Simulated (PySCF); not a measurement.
Gas-phase reaction: Ti(OH)₄ + 3 O₂ ⇌ TiO₂ + 4 HO₂

Energies from PySCF (xtb for GFN2), thermal terms from the rigid-rotor harmonic-oscillator model, ideal gas at 1 bar. † marks an energy on the PBE0/def2-TZVP geometry and frequencies; other levels use their own. CCSD(T) freezes the core. 6-31G* has spherical d functions here. Open shells (unrestricted): O₂ (multiplicity 3), HO₂ (multiplicity 2); the rest are closed-shell singlets. GFN2 has no spin-polarisation term. B3LYP is the form with VWN-RPA correlation. Ti(OH)₄: computed as isolated molecules; such fragments, hydroxides, amides, oligomers or adducts are transient or little studied in the gas. CCSD(T) isn't extrapolated to the basis-set limit. The harmonic model lacks anharmonicity and excited electronic states, which grow with temperature; levels with a mode under 35 cm⁻¹ are left out. Warning, large T1 diagnostic: Ti(OH)₄, TiO₂ (CCSD(T)/def2-SVP†).

ΔH° and ΔS° at 298 K: B3LYP/6-31G* 1012 kJ, 197 J/K; B3LYP/def2-TZVP† 1015 kJ, 191 J/K; CCSD(T)/def2-SVP† 1056 kJ, 191 J/K; GFN2-xTB 743 kJ, 164 J/K; HF/def2-TZVP† 1158 kJ, 191 J/K.

Task: With the heat capacities included, give log10 K (1 bar) at 500, 1200, 1400, 1600, 2500 K from B3LYP/6-31G*, B3LYP/def2-TZVP†, CCSD(T)/def2-SVP†, GFN2-xTB, HF/def2-TZVP†.

Result: 
```
T (K)  B3LYP/6-31G*  B3LYP/def2-TZVP†  CCSD(T)/def2-SVP†  GFN2-xTB  HF/def2-TZVP†
-----  ------------  ----------------  -----------------  --------  -------------
500           -95.7             -96.3             -100.6     -69.4         -111.2
1200          -35.1             -35.6              -37.4     -25.3          -41.8
1400          -29.1             -29.6              -31.1     -20.9          -34.9
1600          -24.6             -25.0              -26.4     -17.7          -29.7
2500          -13.3             -13.8              -14.6      -9.6          -16.8
```
